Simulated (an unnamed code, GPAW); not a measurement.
# Atomic orbitals against plane waves on 10 relaxed junctions

How near do orbital bases of three sizes come to a plane-wave transmission?

Set-up. GPAW 26.7.0 in a basis of numerical atomic orbitals with PAW setups; lead and junction are solved self-consistently in repeated cells 9 Å or more across, their Hamiltonian and overlap matrices go into Green's functions with semi-infinite leads (ASE), and T is the Landauer transmission at zero bias, at the junction cell's Fermi level, for one spin or as the mean of both where a run is spin-polarised. The reference is the unnamed code (plane waves, PAW datasets, transmission by matching layers) on the same cell, meshes and smearing; PBE throughout. sz: one function a shell; szp: with polarisation; dzp: two functions a shell with polarisation. All levels use the geometry relaxed with plane waves.

The runs side by side:

| junction | T, plane waves | dzp | szp | sz |
| --- | --- | --- | --- | --- |
| Pd chain with one Cl atom in line | 1.77 | 1.67 | 1.43 | 1.49 |
| Pd chain with one Cu atom in line | 1.59 | 1.52 | 1.27 | 1.31 |
| 1,4-phenylene between two Pt chains | 1.2 | 1.21 | 1.17 | 1.04 |
| Li chain with a Mg atom on top of one atom (rebuilt) | 0.98 | 0.958 | 0.951 | 0.957 |
| Na chain with two Li atoms in line (rebuilt) | 0.706 | 0.725 | 0.692 | 0.815 |
| ethene-1,2-dithiol between two Cu chains (rebuilt) (short lead) | 0.479 | 0.485 | 0.755 | 0.89 |
| Ga chain with two Ti atoms in line (rebuilt) | 0.269 | 0.285 | 0.274 | 0.261 |
| butadiene-1,4-dithiol between two Cu chains (rebuilt) (short lead) | 0.238 | 0.316 | 0.935 | 0.311 |
| Nb chain with one O atom in line (rebuilt) | 0.217 | 0.274 | 0.255 | 0.254 |
| butadiene-1,4-dithiol between two Pd chains (rebuilt) | 0.0168 | 0.0156 | 0.0122 | 0.0178 |

**Reading.** Within 10 % of the plane-wave T lie 8 of 10 junctions in dzp, 4 of 10 junctions in szp and 3 of 10 junctions in sz. The median miss is 5.0 % (dzp), 18.4 % (szp) and 15.6 % (sz). The dzp basis is farthest off for butadiene-1,4-dithiol between two Cu chains (rebuilt) (short lead) (0.316 against 0.238). The median miss doesn't fall at each step of the basis: errors of level position can cancel at one energy.

**Limits.** The two programs also differ in their PAW data, so part of each miss isn't the basis. T at one energy is a hard test where a resonance or band edge lies near. Spin-orbit coupling is left out, which matters for the heavier atoms here. Junctions whose dzp lead is shut at the Fermi level or whose end layer misses the lead by over 0.25 eV were left out, as were those with T under 1e-4 or a step of over 50 meV between the plane-wave lead's periods. Short lead: that step is over 25 meV, more than the program accepts, so the reference itself is in doubt. Rebuilt: atoms moved over 0.6 Å on relaxing, so the name is that of the start and the chain may have broken.

Wall times in the study that this comes from, which may hold more runs than are used here, on shared hosts:

| program | run | level | formula | atoms | k-mesh | cutoff | basis | transverse mesh | hardware | runs | wall time |
| --- | --- | --- | --- | --- | --- | --- | --- | --- | --- | --- | --- |
| unnamed code | SCF and transmission | PBE | various | 14 to 26 | 1×1×2 to 1×1×3 | 420 eV | – | – | 4 threads of Arm Neoverse V1 | 4 | 57 s to 5.2 min each |
| unnamed code | SCF and transmission | PBE | CuPd16; Nb16O | 17 | 1×1×2 | 420 eV | – | – | 4 threads of Intel Xeon 6975P-C (Granite Rapids) | 2 | 73 s to 3.3 min each |
| unnamed code | SCF and transmission | PBE | H2Pt8C3; TiGa6 | 14 to 26 | 1×1×2 | 420 eV | – | – | 4 threads of Arm Neoverse V2 | 2 | 2.1 to 3.3 min each |
| unnamed code | SCF and transmission | PBE | Na7Li | 16 | 1×1×2 | 420 eV | – | – | 4 threads of Intel Xeon Platinum 8559C (Emerald Rapids) | 1 | 97 s |
| unnamed code | SCF and transmission | PBE | Cu6HCS | 18 | 1×1×3 | 420 eV | – | – | 4 threads of Intel Xeon Gold 6455B (Sapphire Rapids) | 1 | 65 s |
